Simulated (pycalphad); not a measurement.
An equivalent pycalphad script:

```python
from pycalphad import Database, equilibrium, calculate, variables as v
import numpy as np
db = Database('COST507.tdb')
comps = ['W', 'AL', 'VA']
phases = ['AL12W', 'AL2W', 'AL4W', 'AL5W', 'AL77W23', 'AL7W3', 'BCC_A2', 'FCC_A1', 'LIQUID']
eq = equilibrium(db, comps, phases, {v.X('AL'): 0.494, v.T: np.arange(3050, 499, -50), v.P: 101325, v.N: 1}, output=['HM', 'SM'])
```

Source of the numbers: pycalphad with the COST 507 light-alloy database (1999); pressure 1 atm. No gas phase is included, though pure Al would boil below 3050 K. These are 1990s assessments: newer ones move some temperatures and phases. Phase fractions are per mole of atoms. Diffusion is slow at the low end, where real alloys seldom reach equilibrium.

Results at three of the temperatures:

```
T = 3050.00 K, P = 101325 Pa, N = 1 mol of atoms
G = -230215 J/mol, H = 96009 J/mol, S = 106.96 J/(mol K)  (SER reference)
chemical potentials (J/mol): W -217402, Al -243339
phase             fraction       x(W)      x(Al)
LIQUID              0.8762     0.4426     0.5574
BCC_A2              0.1238     0.9546     0.0454
```

```
T = 2950.00 K, P = 101325 Pa, N = 1 mol of atoms
G = -219604 J/mol, H = 91012 J/mol, S = 105.29 J/(mol K)  (SER reference)
chemical potentials (J/mol): W -207569, Al -231930
phase             fraction       x(W)      x(Al)
LIQUID              0.8276     0.4131     0.5869
BCC_A2              0.1724     0.9522     0.0478
```

```
T = 1250.00 K, P = 101325 Pa, N = 1 mol of atoms
G = -66243 J/mol, H = 20008 J/mol, S = 69.00 J/(mol K)  (SER reference)
chemical potentials (J/mol): W -63023, Al -69540
phase             fraction       x(W)      x(Al)
AL4W                0.5573     0.2000     0.8000
BCC_A2              0.4427     0.8911     0.1089
```

Changes of the phase set, refined by bisection:

```tsv
T (K)	phases above	phases below
1925.6	bcc + liquid	AL2W + bcc
1602.6	AL2W + bcc	AL7W3 + bcc
1580.0	AL7W3 + bcc	AL77W23 + bcc
1571.0	AL77W23 + bcc	AL4W + bcc
```

Database names, with the compositions (at.%) that they take in these runs: AL2W: Al 67 W 33; AL7W3: Al 70 W 30; AL4W: Al 80 W 20. BCC_A2 is bcc.
